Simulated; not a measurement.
H4Si2, SMILES `[SiH2]=[SiH2]` (lower singlet) (charge 0, multiplicity 1). This singlet lies 1.08 eV below the relaxed triplet at the level composite: frozen-core CCSD(T) with HF/cc-pVQZ and the correlation energy extrapolated as X^-3 from cc-pVTZ and cc-pVQZ, plus CCSDT(Q) minus CCSD(T) in cc-pVDZ // B3LYP-D3(BJ)/def2-TZVP.

All values below come from an electronic-structure code with frozen-core fic-MRCISD+Q@CASSCF(12e,12o)/cc-pVTZ // B3LYP-D3(BJ)/def2-TZVP.

Input for the program:
```yaml
crystal:
  periodic: [false, false, false]
  atoms:
    - { symbol: Si, position_ang: [1.076071, -0.083147, -0.026164] }
    - { symbol: Si, position_ang: [-1.07606, 0.08313, 0.026164] }
    - { symbol: H, position_ang: [1.850841, 0.193051, 1.202558] }
    - { symbol: H, position_ang: [1.800252, 0.311231, -1.253496] }
    - { symbol: H, position_ang: [-1.800258, -0.311224, 1.253496] }
    - { symbol: H, position_ang: [-1.850846, -0.19304, -1.202556] }
basis:
  gaussian: { orbitals: cc-pVTZ }
correlation:
  method: fic_mrcisd_q
  active_space:
    window: { electrons: 12, orbitals: 12 }
    shells:
      - { species: H, l: s, shell: 1 }
      - { species: Si, l: p, shell: 3 }
      - { species: Si, l: s, shell: 3 }
```

Output:

```
Functional definition: HF
1572 factors; integrals over basis functions are off by at most 1.6e-7 eV
mean field evaluation 1: about -15785.4398 eV, gradient 1.2e1 eV
mean field evaluation 2: about -15785.4448 eV, gradient 1.2e1 eV
mean field evaluation 4: about -15786.3930 eV, gradient 4.8e-1 eV
mean field evaluation 8: about -15786.3947 eV, gradient 6.7e-4 eV
mean field -15786.39472031 eV, -580.1393055689 hartree, gradient 6.3e-6 eV, S^2 0.000000; 0 other end points of the search recorded, 0 dependent functions left out; unrestricted orbitals would lower it
reference -15786.39472031 eV, -580.1393055689 hartree; 16, 16 occupied and 108, 108 virtual orbitals, 1572 factors
state -15789.16627073 eV, -580.2411581682 hartree
contracted CI cycle   1: correlation 0.00000000 eV, 0.0000000000 hartree, residual 1.87e1 eV
contracted CI cycle   2: correlation -4.68313060 eV, -0.1721018753 hartree, residual 4.17e0 eV
contracted CI cycle   3: correlation -4.92114403 eV, -0.1808487074 hartree, residual 1.04e0 eV
contracted CI cycle   4: correlation -4.93472596 eV, -0.1813478341 hartree, residual 2.56e-1 eV
contracted CI cycle   5: correlation -4.93555542 eV, -0.1813783164 hartree, residual 6.82e-2 eV
contracted CI cycle   6: correlation -4.93561234 eV, -0.1813804081 hartree, residual 1.77e-2 eV
contracted CI cycle   7: correlation -4.93561628 eV, -0.1813805528 hartree, residual 5.08e-3 eV
contracted CI cycle   8: correlation -4.93561659 eV, -0.1813805644 hartree, residual 1.45e-3 eV
state -15789.16627073 eV, -580.2411581682 hartree; corrected -15794.56448325 eV, -580.4395388192 hartree
Total energy: -15794.56448325 eV, -580.4395388192 hartree
Checks for a lower state left out: starts, orbital_swaps
```
